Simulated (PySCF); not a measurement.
Gas-phase reaction: 2 SiH → 2 Si + H₂

Computed with PySCF and rigid-rotor harmonic-oscillator thermochemistry at 1 bar. The comparison is the NASA 1993 polynomial table, which mixes measured and estimated data. † marks an energy on the PBE0/def2-TZVP geometry and frequencies; other levels use their own. CCSD(T) freezes the core. 6-31G* has spherical d functions here. Open shells (unrestricted): SiH (multiplicity 2, electronic degeneracy 4), Si (multiplicity 3, electronic degeneracy 9); the rest are closed-shell singlets. Spin-orbit splitting is ignored; it lowers the true energy and changes the entropy of SiH, Si. CCSD(T) isn't extrapolated to the basis-set limit; its ΔH°(298 K) is 139.1 kJ in def2-SVP and 153.7 kJ in def2-TZVPP. The harmonic model lacks anharmonicity and excited electronic states, which grow with temperature; levels with a mode under 35 cm⁻¹ are left out. The table's entry may be an old estimate for SiH (not checked at source). Warning, large T1 diagnostic: SiH (CCSD(T)/def2-TZVPP†).

log10 K (1 bar standard state):

| T (K) | table | BLYP/def2-TZVP† | CCSD(T)/def2-SVP† | CCSD(T)/def2-TZVPP† | HF/6-31G* | HF/def2-TZVP† |
|---|---|---|---|---|---|---|
| 500 | -11.6 | -13.9 | -10.8 | -12.3 | -4.8 | -6.1 |
| 1000 | -3.7 | -4.9 | -3.3 | -4.0 | -0.3 | -0.9 |
| 1200 | -2.4 | -3.3 | -2.0 | -2.6 | 0.5 | -0.1 |
| 1800 | -0.1 | -0.8 | 0.1 | -0.3 | 1.8 | 1.4 |
| 2000 | 0.3 | -0.2 | 0.5 | 0.2 | 2.1 | 1.7 |
Ten kJ in ΔG° is worth 1.04 decades in K at 500 K and 0.26 at 2000 K.
